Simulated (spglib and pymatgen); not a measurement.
Space group P2₁/c (No. 14); a = 5.442 Å, b = 5.661 Å, c = 9.461 Å, α = γ = 90.00°, β = 124.85°

```json
[
 {"atom": "Mn", "site": "2c", "symmetry": "-1", "x": "0.0000", "y": "0.0000", "z": "0.5000"},
 {"atom": "Ni", "site": "2b", "symmetry": "-1", "x": "0.5000", "y": "0.5000", "z": "0.5000"},
 {"atom": "Bi", "site": "4e", "symmetry": "1", "x": "0.7400", "y": "0.4434", "z": "0.2500"},
 {"atom": "O", "site": "4e", "symmetry": "1", "x": "0.2337", "y": "0.2117", "z": "0.0449"},
 {"atom": "O", "site": "4e", "symmetry": "1", "x": "0.3345", "y": "0.6932", "z": "0.0435"},
 {"atom": "O", "site": "4e", "symmetry": "1", "x": "0.1513", "y": "0.5264", "z": "0.2422"}
]
```

Problem. How many optical modes are there at Γ, of which symmetry, and which show in IR and Raman spectra?

Solution. Point group 2/m, 20 atoms in the primitive cell, 60 modes. Γ = 12Ag + 12Bg + 18Au + 18Bu. Acoustic: Au + 2Bu. IR active: 17Au + 16Bu. Raman active: 12Ag + 12Bg. Silent: none. (Labels as in phonopy's character tables, standard setting.)

Problem. Can this crystal be polar, piezoelectric or chiral, and how many independent tensor components has it?

Solution. 
- Point group = 2/m
- Centre of inversion = yes
- Chiral (Sohncke) group = no
- Spontaneous polarisation = forbidden
- Dielectric tensor = 4 independent; non-zero ε11, ε22, ε33, ε13
- Piezoelectric tensor = all zero
- Elastic tensor = 13 independent; non-zero C11, C12, C13, C15, C22, C23, C25, C33, C35, C44, C46, C55, C66

(Cartesian frame: b along y, a along x; Voigt indices.)

The structure is the DFT-relaxed one (GGA, GGA+U or r2SCAN) of Materials Project entry mp-555839. (spglib and pymatgen; tolerance 0.01 Å.)
